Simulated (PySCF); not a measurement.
Gas-phase reaction: 3 CH2 + 2 C3H3 (propargyl) = 3 C3H4 (propyne)

Computed with PySCF (xtb for GFN2) and rigid-rotor harmonic-oscillator thermochemistry at 1 bar. 'Table' is the NASA 1993 thermochemical table (part measured, part estimated). † marks an energy on the PBE0/def2-TZVP geometry and frequencies; other levels use their own. MP2 and CCSD(T) freeze the core. Open shells (unrestricted): CH2 (multiplicity 3), C3H3 (propargyl) (multiplicity 2); the rest are closed-shell singlets. GFN2 has no spin-polarisation term. MP2 isn't extrapolated to the basis-set limit; its ΔH°(298 K) is -1364.2 kJ in def2-SVP and -1410.3 kJ in def2-TZVPP. CCSD(T) isn't extrapolated to the basis-set limit; its ΔH°(298 K) is -1255.2 kJ in def2-SVP and -1284.5 kJ in def2-TZVPP. The harmonic model lacks anharmonicity and excited electronic states, which grow with temperature; levels with a mode under 35 cm⁻¹ are left out. The table's entry may be an old estimate for CH2, C3H3 (propargyl) (not checked at source). Warning, large T1 diagnostic: C3H3 (propargyl) (CCSD(T)/def2-SVP†). Warning, spin contamination: C3H3 (propargyl) (CCSD(T)/def2-SVP†, MP2/def2-SVP†, MP2/def2-TZVPP†).

ΔH° and ΔS° at 298 K: table -1305 kJ, -345 J/K; CCSD(T)/def2-SVP† -1255 kJ, -353 J/K; GFN2-xTB -1841 kJ, -351 J/K; MP2/def2-SVP† -1364 kJ, -353 J/K; MP2/def2-TZVPP† -1410 kJ, -353 J/K.

Task: With the heat capacities included, give log10 K at 800, 1200, 1600, 1800, 2000 K for each.

Result: 
```csv
T (K),table,CCSD(T)/def2-SVP†,GFN2-xTB,MP2/def2-SVP†,MP2/def2-TZVPP†
800,66.6,62.9,101.2,70.0,73.0
1200,38.0,35.3,60.9,40.1,42.1
1600,23.8,21.6,40.8,25.2,26.7
1800,19.1,17.1,34.1,20.2,21.6
2000,15.3,13.4,28.8,16.3,17.5
```
Ten kJ in ΔG° is worth 0.65 decades in K at 800 K and 0.26 at 2000 K. Holding ΔH° and ΔS° at their 298 K values would give 16.1 (table), 14.3 (CCSD(T)/def2-SVP†), 29.8 (GFN2-xTB) at 2000 K.
